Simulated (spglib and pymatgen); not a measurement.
# La2NiSn4 structure problem

An unreduced description of a crystal follows.

```
CELL_PARAMETERS angstrom
     -4.52908     0.00000    17.84728
      4.52908     0.00000     0.00000
     -4.52908     2.27526     8.92364
ATOMIC_POSITIONS crystal
  La 0.20491 0.35001 0.69399
  La 0.41656 0.06166 0.69399
  Ni 0.99951 0.14461 0.69399
  Sn 0.06772 0.71282 0.69399
  Sn 0.75610 0.40120 0.69399
  Sn 0.56989 0.71499 0.69399
  Sn 0.85925 0.00435 0.69399
```

Problem. What is the symmetry of this crystal? Give space group, standard cell and sites.

Solution. Orthorhombic, point group mm2, Pearson symbol oS14; the primitive cell holds 7 atoms. Sites, in one of the equivalent choices of origin:

Space group Amm2 (No. 38); a = 4.529 Å, b = 4.551 Å, c = 17.847 Å, α = 90.00°, β = 90.00°, γ = 90.00°

```json
[
 {"atom": "La", "site": "2b", "symmetry": "mm2", "x": "0.5000", "y": "0.5000", "z": "0.3904"},
 {"atom": "La", "site": "2a", "symmetry": "mm2", "x": "0.0000", "y": "0.0000", "z": "0.1021"},
 {"atom": "Ni", "site": "2b", "symmetry": "mm2", "x": "0.5000", "y": "0.5000", "z": "0.1851"},
 {"atom": "Sn", "site": "2b", "symmetry": "mm2", "x": "0.5000", "y": "0.5000", "z": "0.0448"},
 {"atom": "Sn", "site": "2a", "symmetry": "mm2", "x": "0.0000", "y": "0.0000", "z": "0.4416"},
 {"atom": "Sn", "site": "2b", "symmetry": "mm2", "x": "0.5000", "y": "0.5000", "z": "0.7554"},
 {"atom": "Sn", "site": "2a", "symmetry": "mm2", "x": "0.0000", "y": "0.0000", "z": "0.7533"}
]
```

Coordinates from mp-1223308 of the Materials Project (computed, not measured). By spglib and pymatgen, symprec 0.01 Å.
